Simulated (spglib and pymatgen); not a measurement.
DyAgSe$_{2}$ in P2₁2₁2₁

Space group P2₁2₁2₁ (No. 19); a = 4.235 Å, b = 6.797 Å, c = 13.762 Å, α = β = γ = 90.00°

| atom | site | symmetry | x | y | z |
|---|---|---|---|---|---|
| Dy | 4a | 1 | 0.2273 | 0.2934 | 0.1274 |
| Ag | 4a | 1 | 0.0030 | 0.7943 | 0.1262 |
| Se | 4a | 1 | 0.7287 | 0.0894 | 0.2261 |
| Se | 4a | 1 | 0.2329 | 0.0087 | 0.9738 |

Question: Generate every atomic position in the conventional cell.

Answer: 16 atoms, in fractional coordinates:

| atom | x | y | z |
|---|---|---|---|
| Dy | 0.2273 | 0.2934 | 0.1274 |
| Dy | 0.2727 | 0.7066 | 0.6274 |
| Dy | 0.7273 | 0.2066 | 0.8726 |
| Dy | 0.7727 | 0.7934 | 0.3726 |
| Ag | 0.0030 | 0.7943 | 0.1262 |
| Ag | 0.4970 | 0.2057 | 0.6262 |
| Ag | 0.5030 | 0.7057 | 0.8738 |
| Ag | 0.9970 | 0.2943 | 0.3738 |
| Se | 0.2287 | 0.4106 | 0.7739 |
| Se | 0.2713 | 0.5894 | 0.2739 |
| Se | 0.7287 | 0.0894 | 0.2261 |
| Se | 0.7713 | 0.9106 | 0.7261 |
| Se | 0.2329 | 0.0087 | 0.9738 |
| Se | 0.2671 | 0.9913 | 0.4738 |
| Se | 0.7329 | 0.4913 | 0.0262 |
| Se | 0.7671 | 0.5087 | 0.5262 |

Structure: Materials Project mp-1181462, relaxed with DFT. By spglib and pymatgen, symprec 0.01 Å.
